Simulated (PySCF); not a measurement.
Gas-phase reaction: 2 GaCl3 + NH2 ⇌ 2 GaH + N + 3 Cl2

Energies from PySCF, thermal terms from the rigid-rotor harmonic-oscillator model, ideal gas at 1 bar. † marks an energy on the PBE0/def2-TZVP geometry and frequencies; other levels use their own. MP2 freezes the core. 6-31G* has spherical d functions here. Open shells (unrestricted): NH2 (multiplicity 2), N (multiplicity 4); the rest are closed-shell singlets. B3LYP is the form with VWN-RPA correlation. Ga: all electrons, no relativistic terms. GaH: computed as isolated molecules; such fragments, hydroxides, amides, oligomers or adducts are transient or little studied in the gas. MP2 isn't extrapolated to the basis-set limit; its ΔH°(298 K) is 1745.2 kJ in def2-SVP and 1709.0 kJ in def2-TZVPP. The harmonic model lacks anharmonicity and excited electronic states, which grow with temperature; levels with a mode under 35 cm⁻¹ are left out.

ΔH° and ΔS° at 298 K: B3LYP/6-31G* 1539 kJ, 375 J/K; HF/6-31G* 1485 kJ, 379 J/K; HF/def2-TZVP† 1486 kJ, 375 J/K; MP2/def2-SVP† 1745 kJ, 375 J/K; MP2/def2-TZVPP† 1709 kJ, 375 J/K; PBE0/def2-QZVP† 1609 kJ, 375 J/K.

Question: With the heat capacities included, give log10 K (1 bar) at 500, 600, 1200, 1800, 2000 K from B3LYP/6-31G*, HF/6-31G*, HF/def2-TZVP†, MP2/def2-SVP†, MP2/def2-TZVPP†, PBE0/def2-QZVP†.

Answer: 
| T (K) | B3LYP/6-31G* | HF/6-31G* | HF/def2-TZVP† | MP2/def2-SVP† | MP2/def2-TZVPP† | PBE0/def2-QZVP† |
|---|---|---|---|---|---|---|
| 500 | -141.2 | -135.4 | -135.6 | -162.8 | -159.0 | -148.5 |
| 600 | -114.4 | -109.5 | -109.8 | -132.4 | -129.2 | -120.5 |
| 1200 | -47.5 | -45.0 | -45.2 | -56.5 | -55.0 | -50.6 |
| 1800 | -25.3 | -23.5 | -23.8 | -31.3 | -30.3 | -27.3 |
| 2000 | -20.9 | -19.3 | -19.5 | -26.3 | -25.3 | -22.7 |
